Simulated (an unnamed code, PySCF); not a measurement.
C2H7GaO, SMILES [OH][GaH][CH2]C.

Geometry optimised at B3LYP-D3(BJ)/def2-SVP. The structure was generated by enumeration; whether it is a known compound was not checked. Other conformers were not sampled.

Vertical ionisation energy (IE) and electron affinity (EA) in eV. Rows of orbital energies are one-electron estimates. Where ΔSCF, EOM or ADC give a negative EA the extra electron is unbound and the value depends on the basis.

| level | IE | EA |
|---|---|---|
| −ε(HOMO), −ε(LUMO), B3LYP/def2-TZVP (PySCF) | … | … |
| −ε(HOMO), −ε(LUMO), PBE/def2-TZVP (PySCF) | 6.38 | 1.50 |
| ΔSCF, CAM-B3LYP/def2-SVPD (unnamed code), final states of multiplicity 2 and 2 | 9.97 | -0.88 |
| ΔSCF, PBE/def2-SVPD (unnamed code), final states of multiplicity 2 and 2 | 9.46 | -0.78 |

Question: Fill in the missing entries. (The exact figures need the calculation; the answer reports its results.)

Answer: 
- −ε(HOMO), −ε(LUMO), B3LYP/def2-TZVP (PySCF), IE: 7.44
- −ε(HOMO), −ε(LUMO), B3LYP/def2-TZVP (PySCF), EA: 1.00

Question: What vertical singlet–triplet gap does ΔSCF give with CAM-B3LYP/def2-SVPD (unnamed code) and with PBE/def2-SVPD (unnamed code)? (Estimate from the structure and the level; the computed values follow.)

Answer: 5.40 and 4.86 eV (triplet above singlet where positive).
